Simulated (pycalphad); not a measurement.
Source of the numbers: pycalphad with the COST 507 light-alloy database (1999); pressure 1 atm. The database dates from 1999; later assessments differ in places, in temperatures and in the compounds included.

Molar enthalpy of Sn-0.741Al (wt.%) in equilibrium (SER reference):

```csv
T (°C),H (kJ/mol),phases
377,17.73,liquid
357,17.16,liquid
337,16.59,liquid
317,16.01,liquid
297,15.44,liquid
287,15.15,liquid
277,14.86,liquid
257,14.17,liquid + fcc
237,13.43,liquid + fcc
227,6.03,bct (Sn) + fcc
217,5.69,bct (Sn) + fcc
197,5.04,bct (Sn) + fcc
177,4.41,bct (Sn) + fcc
157,3.79,bct (Sn) + fcc
137,3.18,bct (Sn) + fcc
117,2.59,bct (Sn) + fcc
97,2.00,bct (Sn) + fcc
77,1.43,bct (Sn) + fcc
57,0.88,bct (Sn) + fcc
37,0.33,bct (Sn) + fcc
```

Cooling from 277 °C to 227 °C, across the freezing range, releases 8.8 kJ/mol, or 76.3 J/g. The slope is 29 J/(mol K) in the liquid and 33 J/(mol K) just below the solidus, where it includes any heat of precipitation. Liquidus 269 °C, solidus 229 °C. Changes were sought between steps of 10 K, so a narrower field can be missed.
